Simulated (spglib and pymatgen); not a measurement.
Consider the following.

```yaml
crystal:
  lattice:
    - [3.06209, -4.56470, 0.00000]
    - [3.06209, 4.56470, 0.00000]
    - [0.00000, 0.00000, 10.70782]
  atoms:
    - { symbol: K, position: [0.79774, 0.20226, 0.25000] }
    - { symbol: K, position: [0.20226, 0.79774, 0.75000] }
    - { symbol: K, position: [0.85008, 0.14992, 0.57251] }
    - { symbol: K, position: [0.14992, 0.85008, 0.42749] }
    - { symbol: K, position: [0.14992, 0.85008, 0.07251] }
    - { symbol: K, position: [0.85008, 0.14992, 0.92749] }
    - { symbol: Ni, position: [0.56589, 0.43411, 0.75000] }
    - { symbol: Ni, position: [0.43411, 0.56589, 0.25000] }
    - { symbol: Ni, position: [0.50000, 0.50000, 0.50000] }
    - { symbol: Ni, position: [0.50000, 0.50000, 0.00000] }
    - { symbol: O, position: [0.36452, 0.23194, 0.61557] }
    - { symbol: O, position: [0.63548, 0.76806, 0.38443] }
    - { symbol: O, position: [0.63548, 0.76806, 0.11557] }
    - { symbol: O, position: [0.36452, 0.23194, 0.88443] }
    - { symbol: O, position: [0.23194, 0.36452, 0.38443] }
    - { symbol: O, position: [0.76806, 0.63548, 0.61557] }
    - { symbol: O, position: [0.76806, 0.63548, 0.88443] }
    - { symbol: O, position: [0.23194, 0.36452, 0.11557] }
```

**Question.** Determine the space group and list the independent atoms.

**Answer.** Orthorhombic, point group mmm, Pearson symbol oS36; the primitive cell holds 18 atoms. Sites, in one of the equivalent choices of origin:

Space group Cmcm (No. 63); a = 6.124 Å, b = 9.129 Å, c = 10.708 Å, α = 90.00°, β = 90.00°, γ = 90.00°

| atom | site | symmetry | x | y | z |
|---|---|---|---|---|---|
| K | 4c | m2m | 0.0000 | 0.2023 | 0.2500 |
| K | 8f | m.. | 0.0000 | 0.1499 | 0.5725 |
| Ni | 4c | m2m | 0.0000 | 0.5659 | 0.2500 |
| Ni | 4b | 2/m.. | 0.0000 | 0.5000 | 0.0000 |
| O | 16h | 1 | 0.2982 | 0.0663 | 0.1156 |

Coordinates from mp-27565 of the Materials Project (computed, not measured). Worked out with spglib and pymatgen to 0.01 Å.
